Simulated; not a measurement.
System: AlH$_{2}$, net charge 0, doublet state. 
Structure (B3LYP-D3(BJ)/def2-TZVP minimum search):
SMILES: [AlH2]
```xyz
3

Al     0.0874     0.0163     0.0646
H     -0.3521    -1.4588    -0.3706
H     -0.7845     1.2463    -0.4697
```
Charge 0, spin multiplicity 2.

Parts of the frozen-core correlation energy in cc-pV(D+d)Z (hartree). Frozen orbitals: 5; correlated occupied orbitals by spin: 3 and 2; virtual: 25 and 26. UHF or UKS for open shells. No spin-orbit coupling. Non-relativistic.

| term | value |
|---|---|
| reference (HF) | -243.02894 |
| MP2 opposite-spin | … |
| MP2 same-spin | -0.00379 |
| CCSD correlation | … |
| (T) | … |
| CCSDT minus CCSD(T) | -0.00046 |
| CCSDT(Q) minus CCSD(T) | -0.00048 |
| T1 diagnostic | 0.014 |
| largest doubles amplitude | 0.041 |
| <S^2> of the reference | 0.754 |

Task: What belongs in the gaps?

Result: 
- MP2 opposite-spin, value: -0.05199
- CCSD correlation, value: -0.07521
- (T), value: -0.00109
